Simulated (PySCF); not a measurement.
Gas-phase reaction: 2 GeHCl + H2 → 2 GeH2 + Cl2

Energies from PySCF, thermal terms from the rigid-rotor harmonic-oscillator model, ideal gas at 1 bar. † marks an energy on the PBE0/def2-TZVP geometry and frequencies; other levels use their own. MP2 and CCSD(T) freeze the core. 6-31G* has spherical d functions here. All species are closed-shell singlets. B3LYP is the form with VWN-RPA correlation. Ge: all electrons, no relativistic terms. GeHCl, GeH2: computed as isolated molecules; such fragments, hydroxides, amides, oligomers or adducts are transient or little studied in the gas. MP2 isn't extrapolated to the basis-set limit. CCSD(T) isn't extrapolated to the basis-set limit.

```
level                ΔH°(298 K), kJ
-------------------  --------------
B3LYP/6-31G*                    414
CCSD(T)/def2-SVP†               392
CCSD(T)/def2-TZVPP†             ___
HF/def2-TZVP†                   ___
MP2/def2-TZVPP†                 423
```

### Question
Complete the blanks.

### Answer

- CCSD(T)/def2-TZVPP†, ΔH°(298 K), kJ: 398
- HF/def2-TZVP†, ΔH°(298 K), kJ: 397
